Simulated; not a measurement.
**HfGeO3 (built on the sites of a database entry of TiPbO3): the cell at rest**

Wanted: the relaxed cell of HfGeO3 (built on the sites of a database entry of TiPbO3).

Method: DFT PBEsol, scalar-relativistic, plane waves, PAW.

The structure was built from a prototype and need not be the compound's stable phase.

## Step 1: The starting structure

The structure is cubic, space group Pm-3m (No. 221). The conventional cell has a = 3.948 Å, b = 3.948 Å, c = 3.948 Å, α = 90.00°, β = 90.00°, γ = 90.00°. Nearest to Hf lie 6 O at 1.97 Å. Nearest to Ge lie 12 O at 2.79 Å. Nearest to O lie 2 Hf at 1.97 Å. Farther neighbours and most contacts between anions are not listed.

## Step 2: Probe on a coarse mesh

First a cheap look: the gap decides the mesh and the occupations, the pressure tells how far the cell has to move.

File input.yaml:

```yaml
crystal:
  lattice:
    - [3.948, 0.0, 0.0]
    - [0.0, 3.948, 0.0]
    - [0.0, 0.0, 3.948]
  atoms:
    - { symbol: Hf, position: [0.5, 0.5, 0.5] }
    - { symbol: Ge, position: [0.0, 0.0, 0.0] }
    - { symbol: O, position: [0.0, 0.5, 0.5] }
    - { symbol: O, position: [0.5, 0.0, 0.5] }
    - { symbol: O, position: [0.5, 0.5, 0.0] }
kpoints:
  mp_grid: { grid: [4, 4, 4] }
hamiltonian:
  xc: pbesol
scf:
  occupations: { method: gaussian, width: 0.1 }
output:
  forces: true
  stress: true
  eigenvalues: true
```

On the command line:

```
$ dft run input.yaml --threads 4 --pin off --max-ram 7168MiB --backend cpu --events-out ev --progress --plain --runs-dir out
```

Numbers of over 12 decimals in the logs are rounded to 6 here.

The program printed:

```text
Engine: dft, aarch64-unknown-linux-gnu
Pseudopotentials: kind: paw
Pseudopotential: Hf, paw, valence charge 26, recommended cutoff 420 eV (normal), Hf.paw
Pseudopotential: Ge, paw, valence charge 14, recommended cutoff 420 eV (normal), Ge.paw
Pseudopotential: O, paw, valence charge 6, recommended cutoff 420 eV (normal), O.paw
Functional definition: PBEsol
  exchange = pbesol_x
[...]
k-point 0: bands = [... 25 lower, 10.2559, 11.2589, 11.2589, 11.2589, 15.8552, 15.8552, 15.8552, 16.5119, ... 1 higher]
  k-point 1: bands = [... 25 lower, 9.9990, 10.1460, 11.1836, 11.1836, 14.7637, 15.9106, 15.9106, 15.9733, ... 1 higher]
  k-point 2: bands = [... 25 lower, 9.7629, 11.1742, 11.1784, 11.1784, 12.9808, 15.5172, 15.5172, 16.0997, ... 1 higher]
  k-point 9: bands = [... 25 lower, 6.9373, 11.3254, 11.3254, 11.3254, 16.1064, 16.1064, 16.1064, 20.7172, ... 1 higher]
[key lines of the parts left out:]
SCF converged after 8 iterations
Free energy (F): -21536.756805 eV
Fermi energy:    12.153891 eV
P = ⅓ Tr σ = 18.9923 GPa (189.923 kbar)
```

The job ended after 0.78 s (4 threads of Arm Neoverse V1, shared host; peak memory 0.35 GiB).

A gap read on the k-mesh alone can miss the band edges.

Numbers from this step:

* pressure: 18.99 GPa
* gap on the k-mesh: 1.655 eV
* volume per atom: 12.31 Å³
* direct gap on mesh: 1.802 eV

The coarse mesh shows a gap of 1.66 eV and a pressure of 19.0 GPa.

## Step 3: Rough relaxation

The start is far from rest, so a relaxation with loose tolerances brings it close first.

input.yaml: that of step 2 with these lines changed.

```diff
@@ -12,3 +12,3 @@
 kpoints:
-  mp_grid: { grid: [4, 4, 4] }
+  mp_grid: { grid: [6, 6, 6] }
 hamiltonian:
@@ -21 +21,6 @@
   eigenvalues: true
+relax:
+  adjacent_minimum: "off"
+  f_tol: 0.05
+  max_steps: 80
+  cell: { stress_tol: 0.5 }
```

The program printed:

```text
[...]
Crystal: 5 atoms, lattice volume = 61.536 Å³
Basis set: ecut = 420 eV, 1213 PW (Γ), exchange–correlation on 54×54×54 points (8 copies of the dense FFT grid, shifted against one another)
Bands: 35, of which v1, the nominal top of the filled ones, is band 29 counted from 1 (28 counted from 0)
Symmetry: 48 space group operations
[...]
k-points: 20 of 216
[...]
cell:  # Å, volume = 67.0392 Å³
    - [4.062340, 0, 0]
    - [0, 4.062340, 0]
    - [0, 0, 4.062340]
  atoms:
    - { symbol: Hf, position: [0.500000, 0.500000, 0.500000] }
    - { symbol: Ge, position: [0, 0, 0] }
    - { symbol: O, position: [0, 0.500000, 0.500000] }
    - { symbol: O, position: [0.500000, 0, 0.500000] }
    - { symbol: O, position: [0.500000, 0.500000, 0] }
[key lines of the parts left out:]
SCF converged after 6 iterations
Free energy (F): -21537.085034 eV
Fermi energy:    10.754757 eV
P = ⅓ Tr σ = 0.3849 GPa (3.849 kbar)
```

Run time: 4.3 s. Hardware: 4 threads; peak memory 0.42 GiB; 15 s of CPU time.

The steps of the relaxation:

| step | energy less that of the first step (eV) | largest force component (eV/Å) | pressure (GPa) | volume (Å³) |
| --- | --- | --- | --- | --- |
| 1 | 0.0000 | 0.0000 | 18.89 | 61.54 |
| 2 | -0.2597 | 0.0000 | -3.29 | 68.10 |
| 3 | -0.2757 | 0.0000 | -0.37 | 67.04 |
| 4* | -0.3079 | 0.0000 | 0.38 | 67.04 |

Relaxation steps marked * repeat the geometry before them on a plane-wave basis chosen anew for their cell, so energy and pressure can jump there.

The run keeps the 48 symmetry operations that it works with, so distortions that break them were not tested.

| conventional cell, symmetrised | before | after | change |
| --- | --- | --- | --- |
| a (Å) | 3.948 | 4.062 | +2.9 % |
| b (Å) | 3.948 | 4.062 | +2.9 % |
| c (Å) | 3.948 | 4.062 | +2.9 % |
| volume (Å³/atom) | 12.31 | 13.41 | +8.9 % |

Final coordinates:

```cif
data_structure
_symmetry_space_group_name_H-M 'P 1'
_symmetry_Int_Tables_number 1
_cell_length_a 4.0623
_cell_length_b 4.0623
_cell_length_c 4.0623
_cell_angle_alpha 90.000
_cell_angle_beta 90.000
_cell_angle_gamma 90.000
_cell_volume 67.04
loop_
_atom_site_label
_atom_site_type_symbol
_atom_site_fract_x
_atom_site_fract_y
_atom_site_fract_z
_atom_site_occupancy
Hf1 Hf 0.50000 0.50000 0.50000 1
Ge2 Ge 0.00000 0.00000 0.00000 1
O3 O 0.00000 0.50000 0.50000 1
O4 O 0.50000 0.00000 0.50000 1
O5 O 0.50000 0.50000 0.00000 1
```

This step gave:

```yaml
pressure: 0.3849 GPa
gap_on_the_k_mesh: 1.459 eV
volume_per_atom: 13.41 Å³
direct_gap_on_mesh: 1.812 eV
```

In this step the volume went from 12.31 to 13.41 Å³/atom.

## Step 4: Relaxation

Harmonic phonons are second derivatives at a point where the forces vanish, and they are wanted at zero stress, so atoms and cell are relaxed first.

input.yaml: that of step 3 with these lines changed.

```diff
@@ -2,5 +2,5 @@
   lattice:
-    - [3.948, 0.0, 0.0]
-    - [0.0, 3.948, 0.0]
-    - [0.0, 0.0, 3.948]
+    - [4.0623401443, 0.0, 0.0]
+    - [0.0, 4.0623401443, 0.0]
+    - [0.0, 0.0, 4.0623401443]
   atoms:
@@ -16,3 +16,3 @@
 scf:
-  occupations: { method: gaussian, width: 0.1 }
+  occupations: { method: gaussian, width: 0.02 }
 output:
@@ -23,4 +23,4 @@
   adjacent_minimum: "off"
-  f_tol: 0.05
+  f_tol: 0.005
   max_steps: 80
-  cell: { stress_tol: 0.5 }
+  cell: { stress_tol: 0.05 }
```

The program printed:

```text
[...]
Crystal: 5 atoms, lattice volume = 67.039 Å³
Basis set: ecut = 420 eV, 1357 PW (Γ), exchange–correlation on 60×60×60 points (8 copies of the dense FFT grid, shifted against one another)
Bands: 35, of which v1, the nominal top of the filled ones, is band 29 counted from 1 (28 counted from 0)
Symmetry: 48 space group operations
[...]
k-points: 20 of 216
[...]
SCF iter   1: F=—  HF=-21537.120307 eV  |F-HF|=—  |Δ(HF+E_count)|=         —  Δρ=1.35e-2  dr2=1.13e-1  ethr=1.77e-3  ⟨swp⟩=6.2  Hψ=2433  notcnv=0
[...]
SCF iter   8: F=-21537.085034 eV  HF=-21537.085034 eV  |F-HF|=1.52e-8  |Δ(HF+E_count)|=   6.84e-8  Δρ=6.08e-6  dr2=1.67e-8  ethr=1.72e-10  ⟨swp⟩=8.2  Hψ=2802  notcnv=0
SCF 1 converged in 8 iterations: F = -21537.085034 eV  dr2 = 1.67e-8
[...]
relax step   1: F+E_penalty+E_count = -21537.08503448 eV  Δ(F+E_penalty+E_count) = +0.000e0 eV  max|allowed force component| = 1.269e-28 eV/Å  Δτ_max = 0.0000 Å  P = +0.385 GPa  Ω = 67.039 Å³  (8 SCF iters, dr2 threshold 1.00e-7 eV, accepted)
Crystal: 5 atoms, lattice volume = 67.222 Å³
[...]
SCF iter   6: F=-21537.084510 eV  HF=-21537.084510 eV  |F-HF|=6.55e-10  |Δ(HF+E_count)|=   2.16e-8  Δρ=1.08e-6  dr2=9.16e-10  ethr=6.75e-11  ⟨swp⟩=2.0  Hψ=2304  notcnv=0
SCF 2 converged in 6 iterations: F = -21537.084510 eV  dr2 = 9.16e-10
relax step   2: F+E_penalty+E_count = -21537.08451046 eV  Δ(F+E_penalty+E_count) = +5.240e-4 eV  max|allowed force component| = 9.874e-30 eV/Å  Δτ_max = 0.0000 Å  P = -0.120 GPa  Ω = 67.222 Å³  energy of the carried Pulay correction = -6.746e-4 eV  (6 SCF iters, dr2 threshold 3.71e-7 eV, accepted)
Crystal: 5 atoms, lattice volume = 67.178 Å³
[...]
SCF iter   6: F=-21537.084687 eV  HF=-21537.084687 eV  |F-HF|=1.09e-11  |Δ(HF+E_count)|=   1.07e-9  Δρ=2.64e-7  dr2=5.81e-11  ethr=4.39e-12  ⟨swp⟩=2.0  Hψ=2238  notcnv=0
SCF 3 converged in 6 iterations: F = -21537.084687 eV  dr2 = 5.81e-11
relax step   3: F+E_penalty+E_count = -21537.08468695 eV  Δ(F+E_penalty+E_count) = -1.765e-4 eV  max|allowed force component| = 1.081e-29 eV/Å  Δτ_max = 0.0000 Å  P = -0.000 GPa  Ω = 67.178 Å³  energy of the carried Pulay correction = -5.144e-4 eV  (6 SCF iters, dr2 threshold 3.59e-8 eV, accepted)
[...]
SCF iter   6: F=-21537.085330 eV  HF=-21537.085330 eV  |F-HF|=7.28e-12  |Δ(HF+E_count)|=  3.64e-12  Δρ=3.63e-8  dr2=7.60e-13  ethr=1.00e-12  ⟨swp⟩=3.0  Hψ=2248  notcnv=0
SCF 4 converged in 6 iterations: F = -21537.085330 eV  dr2 = 7.60e-13
relax step   4: F+E_penalty+E_count = -21537.08533002 eV  Δ(F+E_penalty+E_count) = -6.431e-4 eV  max|allowed force component| = 8.112e-30 eV/Å  Δτ_max = 0.0000 Å  P = +0.013 GPa  Ω = 67.178 Å³  stress off target by 1.28e-2 GPa  SCF on the basis re-selected at this cell (its energy is not comparable with the rows above)  (6 SCF iters)
[...]
SCF converged after 6 iterations
Free energy (F): -21537.085330 eV
[...]
Internal energy: -21537.085330 eV  (E = F + TS)
E sigma→0 (E₀):  -21537.085330 eV
Fermi energy:    10.719761 eV
[...]
--- Stress (GPa, compression-positive) ---
        0.012756       0.000000       0.000000
        0.000000       0.012756       0.000000
        0.000000       0.000000       0.012756
  P = ⅓ Tr σ = 0.0128 GPa (0.128 kbar)
--- Band table (eV; the first three rows and the last of 20) ---
  k-point 0: bands = [... 25 lower, 9.0349, 9.6782, 9.6782, 9.6782, 14.3265, 14.3265, 14.3265, 14.6392, ... 2 higher]
  k-point 1: bands = [... 25 lower, 8.9224, 8.9841, 9.6288, 9.6288, 13.7800, 14.3095, 14.3095, 14.3763, ... 2 higher]
  k-point 2: bands = [... 25 lower, 8.7097, 9.0523, 9.6191, 9.6191, 12.3249, 13.9638, 13.9638, 14.4804, ... 2 higher]
  k-point 19: bands = [... 25 lower, 5.9151, 9.9929, 9.9929, 9.9929, 14.2958, 14.2958, 14.2958, 18.5488, ... 2 higher]
--- Relaxed structure (3 steps of the walk, 3 accepted, 1 SCFs on fresh bases) ---
[...]
cell:  # Å, volume = 67.1785 Å³
    - [4.065151, 0, 0]
    - [0, 4.065151, 0]
    - [0, 0, 4.065151]
  atoms:
    - { symbol: Hf, position: [0.5, 0.5, 0.5] }
    - { symbol: Ge, position: [0, 0, 0] }
    - { symbol: O, position: [0, 0.5, 0.5] }
    - { symbol: O, position: [0.5, 0, 0.5] }
    - { symbol: O, position: [0.5, 0.5, 0] }
```

Wall time 4.2 s (4 threads); peak memory 0.42 GiB.

Little changed from the start: no atom moved by 0.005 Å and no cell edge by 0.1 %.

This step gave:

| Quantity | Value |
| --- | --- |
| pressure | 0.01276 GPa |
| gap on the k-mesh | 1.454 eV |
| volume per atom | 13.44 Å³ |

In this step the volume went from 13.41 to 13.44 Å³/atom.

## Step 5: Relaxing to small forces for the phonons

Phonons need a cell at rest on their own settings, so the relaxation is repeated with tight tolerances on forces and stress on the k mesh and occupations of the first response run.

File input.yaml:

```yaml
crystal:
  lattice:
    - [4.065150989, 0.0, 0.0]
    - [0.0, 4.065150989, 0.0]
    - [0.0, 0.0, 4.065150989]
  atoms:
    - { symbol: Hf, position: [0.5, 0.5, 0.5] }
    - { symbol: Ge, position: [0.0, 0.0, 0.0] }
    - { symbol: O, position: [0.0, 0.5, 0.5] }
    - { symbol: O, position: [0.5, 0.0, 0.5] }
    - { symbol: O, position: [0.5, 0.5, 0.0] }
kpoints:
  mp_grid: { grid: [6, 6, 6] }
hamiltonian:
  xc: pbesol
scf:
  occupations: { method: fixed }
output:
  forces: true
  stress: true
  eigenvalues: true
relax:
  adjacent_minimum: "off"
  f_tol: 0.001
  max_steps: 60
  cell: { stress_tol: 0.01 }
```

The program printed:

```text
[...]
Crystal: 5 atoms, lattice volume = 67.178 Å³
Basis set: ecut = 420 eV, 1357 PW (Γ), exchange–correlation on 60×60×60 points (8 copies of the dense FFT grid, shifted against one another)
Bands: 35, of which v1, the nominal top of the filled ones, is band 29 counted from 1 (28 counted from 0)
Symmetry: 48 space group operations
[...]
k-points: 20 of 216
[...]
--- Relaxed structure (2 steps of the walk, 2 accepted, 1 SCFs on fresh bases) ---
[...]
cell:  # Å, volume = 67.1848 Å³
    - [4.065278, 0, 0]
    - [0, 4.065278, 0.0]
    - [0, 0.0, 4.065278]
  atoms:
    - { symbol: Hf, position: [0.5, 0.5, 0.5] }
    - { symbol: Ge, position: [0, 0, 0] }
    - { symbol: O, position: [0, 0.5, 0.5] }
    - { symbol: O, position: [0.5, 0, 0.5] }
    - { symbol: O, position: [0.5, 0.5, 0] }
[key lines of the parts left out:]
SCF converged after 6 iterations
Free energy (F): -21537.085307 eV
Fermi energy:    9.991547 eV
P = ⅓ Tr σ = -0.0040 GPa (-0.040 kbar)
```

Elapsed: 3.1 s, on 4 threads; peak memory 0.42 GiB.

Little changed from the start: no atom moved by 0.005 Å and no cell edge by 0.1 %.

Numbers from this step:

```yaml
pressure: -0.003959 GPa
```

The forces vanish by symmetry and the pressure is -0.004 GPa, within the tolerances set. The cell now holds 13.44 Å³/atom.

## Step 6: Outcome

```
space group after relaxation (within 0.01 Å) : Pm-3m
lattice constant a                           : 4.065 Å
lattice constant b                           : 4.065 Å
lattice constant c                           : 4.065 Å
volume per atom                              : 13.4 Å³
gap on the k-mesh                            : 1.45 eV
```

What this shows: The forces vanish by symmetry and the pressure is -0.004 GPa, within the tolerances set. The cell now holds 13.44 Å³/atom. The relaxation keeps the symmetry of its start, so it says nothing on stability against lower symmetry. Spin-orbit coupling is left out, which can matter for the heavy elements here. The starting cell was built on a prototype and not taken from a measurement, so the phase need not exist.

[Logs are printed without paths, hosts, clocks, repeated set-up lines and the standing remarks that a program may print on its own settings, such as how far it seeks lower states.]

[Hosts, paths, dates, database ids (printed as entryN), source tags and the programs' standing remarks are cut or masked in the printed files.]
